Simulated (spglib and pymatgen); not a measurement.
This cell was written in a non-standard basis with a shifted origin.

```cif
data_FK5La4O16Si4
_chemical_formula_sum 'F1 K5 La4 O16 Si4'
_space_group_name_H-M_alt 'P 1'
_space_group_IT_number 1
_cell_length_a 20.11332
_cell_length_b 9.33352
_cell_length_c 5.57027
_cell_angle_alpha 107.362
_cell_angle_beta 97.959
_cell_angle_gamma 27.529
loop_
_space_group_symop_operation_xyz
  'x, y, z'
loop_
_atom_site_label
_atom_site_type_symbol
_atom_site_fract_x
_atom_site_fract_y
_atom_site_fract_z
_atom_site_occupancy
F1 F 0.27935 0.76677 0.10884 1
K1 K 0.27935 0.76677 0.60884 1
K2 K 0.97325 0.88867 0.01514 1
K3 K 0.76965 0.48007 0.71224 1
K4 K 0.78905 0.05347 0.50864 1
K5 K 0.58545 0.64487 0.19934 1
La1 La 0.34465 0.33127 0.91484 1
La2 La 0.58425 0.22227 0.99794 1
La3 La 0.21405 0.20227 0.28504 1
La4 La 0.97445 0.31127 0.23754 1
O1 O 0.43695 0.69697 0.40894 1
O2 O 0.52165 0.11327 0.15854 1
O3 O 0.03395 0.41517 0.05414 1
O4 O 0.12175 0.83657 0.32114 1
O5 O 0.03705 0.42027 0.56974 1
O6 O 0.77055 0.52257 0.23604 1
O7 O 0.85795 0.58457 0.78324 1
O8 O 0.70075 0.94897 0.38684 1
O9 O 0.78815 0.01097 0.98904 1
O10 O 0.11045 0.86227 0.81684 1
O11 O 0.30435 0.29537 0.40944 1
O12 O 0.54115 0.73437 0.71984 1
O13 O 0.01755 0.79917 0.49044 1
O14 O 0.52475 0.11837 0.65114 1
O15 O 0.44825 0.67127 0.89024 1
O16 O 0.25435 0.23817 0.85584 1
Si1 Si 0.93145 0.60687 0.85174 1
Si2 Si 0.62725 0.92667 0.35954 1
Si3 Si 0.13505 0.70747 0.51024 1
Si4 Si 0.42365 0.82607 0.71384 1
```

### Question
What is the symmetry of this crystal? Give space group, standard cell and sites.

### Answer
Tetragonal, point group -4, Pearson symbol tI60; the primitive cell holds 30 atoms. Sites, in one of the equivalent choices of origin:

Space group I-4 (No. 82); a = b = 12.598 Å, c = 5.570 Å, α = β = γ = 90.00°

| atom | site | symmetry | x | y | z |
|---|---|---|---|---|---|
| K | 8g | 1 | 0.0921 | 0.3982 | 0.0016 |
| K | 2b | -4.. | 0.0000 | 0.0000 | 0.5000 |
| La | 8g | 1 | 0.1851 | 0.1198 | 0.0089 |
| Si | 8g | 1 | 0.1018 | 0.2461 | 0.4968 |
| O | 8g | 1 | 0.0367 | 0.2056 | 0.2553 |
| O | 8g | 1 | 0.2232 | 0.1982 | 0.4762 |
| O | 8g | 1 | 0.3853 | 0.1235 | 0.0037 |
| O | 8g | 1 | 0.0439 | 0.2015 | 0.7438 |
| F | 2a | -4.. | 0.0000 | 0.0000 | 0.0000 |

Coordinates from mp-866662 of the Materials Project (computed, not measured). By spglib and pymatgen, symprec 0.01 Å.
